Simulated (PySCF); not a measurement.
Gas-phase reaction: 2 GaI + 2 F = 2 GaF + I2

Method: PySCF energies (xtb for GFN2) plus ideal-gas RRHO corrections (1 bar). † marks an energy on the PBE0/def2-TZVP geometry and frequencies; other levels use their own. MP2 and CCSD(T) freeze the core. Open shells (unrestricted): F (multiplicity 2); the rest are closed-shell singlets. GFN2 has no spin-polarisation term. Spin-orbit splitting is ignored; it lowers the true energy and changes the entropy of F. B3LYP is the form with VWN-RPA correlation. I: scalar-relativistic def2 core potential, no spin-orbit coupling. Ga: all electrons, no relativistic terms. MP2 isn't extrapolated to the basis-set limit. CCSD(T) isn't extrapolated to the basis-set limit.

```csv
level,"ΔH°(298 K), kJ"
B3LYP/def2-TZVP†,…
CCSD(T)/def2-TZVPP†,-608
GFN2-xTB,-792
HF/def2-TZVP†,-350
M06-2X/def2-TZVP†,-626
MP2/def2-SVP†,…
PBE/def2-SVP,…
PBE0/def2-SVP†,-588
PBE0/def2-TZVP,…
r2SCAN/def2-TZVP†,-628
LDA/def2-TZVP†,-792
```

Task: Fill in the missing entries.

Result: 
- B3LYP/def2-TZVP†, ΔH°(298 K), kJ: -629
- MP2/def2-SVP†, ΔH°(298 K), kJ: -608
- PBE/def2-SVP, ΔH°(298 K), kJ: -661
- PBE0/def2-TZVP, ΔH°(298 K), kJ: -606
